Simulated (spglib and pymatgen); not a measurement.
# Sc7NiBr12: one structure

Space group R-3, hexagonal axes (No. 148); a = 13.9471 Å, b = 13.9471 Å, c = 9.5213 Å, α = 90.00°, β = 90.00°, γ = 120.00°

```
atom  site  symmetry       x       y       z
----  ----  --------  ------  ------  ------
Sc      3b       -3.  0.0000  0.0000  0.5000
Sc     18f         1  0.1607  0.1161  0.1466
Ni      3a       -3.  0.0000  0.0000  0.0000
Br     18f         1  0.3105  0.0811  0.0068
Br     18f         1  0.0513  0.1793  0.3349
```

**Question.** Which reflections appear in the electron diffraction pattern down [110]?

**Answer.** one of each Friedel pair, out to 0.55 1/Å (kinematic intensities, thin crystal, no double diffraction; above 0.5 % of the strongest):

```csv
hkl,g (1/Å),d (Å),I (%)
1 -1 -1,0.134,7.477,14
2 -2 1,0.196,5.100,9.1
1 -1 2,0.226,4.429,1.0
3 -3 0,0.248,4.026,3.0
2 -2 -2,0.267,3.739,8.7
003,0.315,3.174,100
4 -4 2,0.392,2.550,7.3
3 -3 3,0.401,2.492,0.7
3 -3 -3,0.401,2.492,1.7
5 -5 1,0.427,2.342,15
1 -1 -4,0.428,2.335,8.5
5 -5 -2,0.464,2.154,12
6 -6 0,0.497,2.013,2.6
1 -1 5,0.532,1.881,1.5
2 -2 -5,0.551,1.816,1.1
```

Coordinates from mp-1190159 of the Materials Project (computed, not measured). By spglib and pymatgen, symprec 0.01 Å.
